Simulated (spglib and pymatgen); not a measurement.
## CsV3O8 in P2₁/m

Space group P2₁/m (No. 11); a = 5.029 Å, b = 8.539 Å, c = 8.292 Å, α = γ = 90.00°, β = 96.76°

```tsv
atom	site	symmetry	x	y	z
Cs	2e	m	0.0703	0.2500	0.9439
V	4f	1	0.5642	0.0564	0.3282
V	2e	m	0.0795	0.2500	0.4349
O	4f	1	0.8905	0.1024	0.2893
O	4f	1	0.4373	0.5565	0.1829
O	2e	m	0.1118	0.7500	0.4229
O	2e	m	0.4243	0.2500	0.2637
O	4f	1	0.3218	0.0891	0.4974
```

### Question
How many optical modes are there at Γ, of which symmetry, and which show in IR and Raman spectra?

### Answer
Point group 2/m, 24 atoms in the primitive cell, 72 modes. Γ = 20Ag + 16Bg + 16Au + 20Bu. Acoustic: Au + 2Bu. IR active: 15Au + 18Bu. Raman active: 20Ag + 16Bg. Silent: none. (Labels as in phonopy's character tables, standard setting.)

The structure is the DFT-relaxed one (GGA, GGA+U or r2SCAN) of Materials Project entry mp-651814. (spglib and pymatgen; tolerance 0.01 Å.)
